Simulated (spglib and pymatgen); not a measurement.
Total pair distribution g(r) of the ideal crystal, all pairs weighted alike, broadened by a Gaussian of σ = 0.08 Å:

```
r (Å) | g(r)
      2.1 |  0.00
      2.2 |  0.01
      2.3 | ## 0.30
      2.4 | ############### 2.73
      2.5 | ############################## 5.57
      2.6 | ############## 2.51
      2.7 | # 0.25
      2.8 |  0.01
      2.9 |  0.01
      3.0 | # 0.18
      3.1 | #### 0.69
      3.2 | ##### 0.93
      3.3 | ############# 2.49
      3.4 | ################# 3.22
      3.5 | ##### 0.98
      3.6 | ### 0.48
      3.7 | ##### 0.96
      3.8 | ### 0.47
      3.9 |  0.05
      4.0 | # 0.11
      4.1 | ###### 1.03
      4.2 | ########### 2.00
      4.3 | #### 0.82
      4.4 | # 0.17
      4.5 | ##### 0.97
      4.6 | ########### 2.08
      4.7 | ##### 0.95
      4.8 | # 0.11
      4.9 | ## 0.28
      5.0 | ###### 1.16
      5.1 | ######### 1.63
      5.2 | #### 0.83
      5.3 | ######## 1.49
      5.4 | ############# 2.38
      5.5 | ##### 0.84
      5.6 |  0.08
      5.7 | ## 0.28
      5.8 | ###### 1.15
      5.9 | ###### 1.17
      6.0 | ###### 1.16
```

Task: To which candidate does the pair distribution belong?
A. Nb3SnS6, P6₃/mcm (No. 193), a = b = 5.8484 Å, c = 14.4742 Å, α = β = 90.00°, γ = 120.00°
B. Mn(NbS2)3, P6₃22 (No. 182), a = b = 5.8426 Å, c = 12.5651 Å, α = β = 90.00°, γ = 120.00°
C. Cs2Mn3S4, Ibam (No. 72), a = 6.0833 Å, b = 11.6128 Å, c = 14.1715 Å, α = β = γ = 90.00°

Result: B, Mn(NbS2)3, P6₃22 (No. 182), a = b = 5.8426 Å, c = 12.5651 Å, α = β = 90.00°, γ = 120.00°

Other candidates: Nb3SnS6, DFT-relaxed, Materials Project mp-9407; Cs2Mn3S4, DFT-relaxed, Materials Project mp-2884.

Structure: Materials Project mp-10199, relaxed with DFT. Worked out with spglib and pymatgen to 0.01 Å.
